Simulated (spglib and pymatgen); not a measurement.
Sr₄MnRuO₈: orthorhombic, a = 5.6567 Å, b = 12.4887 Å, c = 5.6563 Å, α = 90.00°, β = 90.00°, γ = 90.00°.

Task: Give the spacings of the planes (312) and (023) and the angle between them.

Result: d(312) = 1.557 Å, d(023) = 1.805 Å, angle between normals 55.7°; both lie in the zone [-1 -9 6].

Task: Give the spacings of the planes (031) and (0 -2 3) and the angle between them.

Result: d(031) = 3.353 Å, d(0 -2 3) = 1.805 Å, angle between normals 70.4°; both lie in the zone [100].

Task: Compute d for (2 -1 2) and (232) and their interplanar angle.

Result: d(2 -1 2) = 1.975 Å, d(232) = 1.803 Å, angle between normals 34.8°; both lie in the zone [-1 0 1].

The structure is the DFT-relaxed one (GGA, GGA+U or r2SCAN) of Materials Project entry mp-1218516. Worked out with spglib and pymatgen to 0.01 Å.
